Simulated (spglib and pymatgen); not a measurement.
Film: CeGaPd2, Pnma (No. 62), a = 7.6359 Å, b = 7.0161 Å, c = 5.7726 Å, α = β = γ = 90.00°.

Substrate: Si, Fd-3m, origin choice 1 (No. 227), a = b = c = 5.4437 Å, α = β = γ = 90.00°; face (111).

Question: Find a small coincidence cell for low-index faces of CeGaPd2 on Si (111), and its misfit.

Answer: One answer among several that fit: lattice matching after Zur and McGill, cells up to 250 Å², about 3 % in length and 1 % in angle, strain as put on the film; geometry alone, chemistry at the interface ignored.

| film face | film meshes | substrate meshes | area (Å²) | side 1 (Å) | side 2 (Å) | angle (°) | strain 1 (%) | strain 2 (%) |
|---|---|---|---|---|---|---|---|---|
| (100) | none | – | – | – | – | – | – | – |
| (010) | none | – | – | – | – | – | – | – |
| (001) | none | – | – | – | – | – | – | – |
| (110) | 3 | 14 | 179.6 | 10.18 | 17.64 | 90.0 | -1.8 | +1.9 |

Si: Structure: Materials Project mp-149, relaxed with DFT.

Structure: Materials Project mp-639863, relaxed with DFT. (spglib and pymatgen; tolerance 0.01 Å.)
